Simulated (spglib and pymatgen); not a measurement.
Ce5Rh4: a form to analyse

Ce5Rh4: orthorhombic, a = 7.3562 Å, b = 15.0758 Å, c = 7.5159 Å, α = 90.00°, β = 90.00°, γ = 90.00°.

Problem. Give the spacings of the planes (0 3 -2) and (3 1 -1) and the angle between them.

Solution. d(0 3 -2) = 3.010 Å, d(3 1 -1) = 2.304 Å, angle between normals 70.3°; both lie in the zone [-1 -6 -9].

Problem. Give the spacings of the planes (3 -2 3) and (1 -2 3) and the angle between them.

Solution. d(3 -2 3) = 1.707 Å, d(1 -2 3) = 2.262 Å, angle between normals 26.2°; both lie in the zone [0 -3 -2].

Problem. Give the spacings of the planes (1 3 -1) and (223) and the angle between them.

Solution. d(1 3 -1) = 3.633 Å, d(223) = 1.997 Å, angle between normals 85.7°; both lie in the zone [11 -5 -4].

The structure is the DFT-relaxed one (GGA, GGA+U or r2SCAN) of Materials Project entry mp-680602. Analysis: spglib and pymatgen, 0.01 Å.
